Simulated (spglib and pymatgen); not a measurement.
LuAl$_{2}$Pd$_{5}$: one structure

```
LuAl2Pd5
1.0
   -2.05679     2.05679     7.46964
    2.05679    -2.05679     7.46964
    2.05679     2.05679    -7.46964
Lu Al Pd
1 2 5
Cartesian
  0.00000   0.00000   0.00000
  0.00000   0.00000   3.78188
  0.00000   0.00000  11.15739
  0.00000   2.05679   2.13019
  2.05679   0.00000   5.33944
  2.05679   0.00000   2.13019
  0.00000   2.05679   5.33944
  0.00000   0.00000   7.46964
```

Question: Compute the reciprocal basis b1, b2, b3 (a_i·b_j = 2π δ_ij).

Answer: rows in 1/Å:
```
0.0000  1.5274  0.4206
1.5274  0.0000  0.4206
1.5274  1.5274  0.0000
```

Zone volume 1.962 Å⁻³.

Question: Reduce the Γ-centred 15×15×15 Monkhorst–Pack mesh by symmetry and time reversal: how many points are left?

Answer: 288 of 3375.

Question: Which high-symmetry points and path would a band plot use?

Answer: One answer among several that fit: the path of Hinuma et al. (seekpath, lattice type tI2): Γ–X, X–P, P–N, N–Γ, Γ–M, M–S, S_0–Γ, X–R, G–M.

```csv
point,k1,k2,k3
Γ,0.0000,0.0000,0.0000
X,0.0000,0.0000,0.5000
P,0.2500,0.2500,0.2500
N,0.0000,0.5000,0.0000
M,0.5000,0.5000,-0.5000
S,0.2690,0.7310,-0.2690
S_0,-0.2690,0.2690,0.2690
R,-0.0379,0.0379,0.5000
G,0.5000,0.5000,-0.0379
```

The structure is the DFT-relaxed one (GGA, GGA+U or r2SCAN) of Materials Project entry mp-1025564. (spglib and pymatgen; tolerance 0.01 Å.)
